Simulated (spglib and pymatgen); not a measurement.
```cif
data_In6Rh9S6
_chemical_formula_sum 'In6 Rh9 S6'
_space_group_name_H-M_alt 'R-3m :H'
_space_group_IT_number 166
_space_group_name_Hall '-R 3 2"'
_cell_length_a 5.64037
_cell_length_b 5.64037
_cell_length_c 13.60989
_cell_angle_alpha 90.000
_cell_angle_beta 90.000
_cell_angle_gamma 120.000
loop_
_atom_site_label
_atom_site_type_symbol
_atom_site_symmetry_multiplicity
_atom_site_Wyckoff_symbol
_atom_site_fract_x
_atom_site_fract_y
_atom_site_fract_z
_atom_site_occupancy
In1 In 3 a 0.00000 0.00000 0.00000 1
In2 In 3 b 0.00000 0.00000 0.50000 1
Rh1 Rh 9 d 0.50000 0.50000 0.50000 1
S1 S 6 c 0.00000 0.00000 0.28486 1
```

Task: What layers does a cut along (001) meet, and what is the surface unit cell?

Result: Surface mesh 5.640 Å × 5.640 Å, angle 120.0°, area 27.55 Å². The stacking repeats (up to a lateral shift) every 4.537 Å. Layers (atoms within 0.1 Å grouped), per mesh:

| layer | height (Å) | atoms | gap to next (Å) |
|---|---|---|---|
| 1 | 0.00 | Rh3 In | 1.61 |
| 2 | 1.61 | S | 0.66 |
| 3 | 2.27 | In | 0.66 |
| 4 | 2.93 | S | 1.61 |

Structure: Materials Project mp-1077883, relaxed with DFT. By spglib and pymatgen, symprec 0.01 Å.
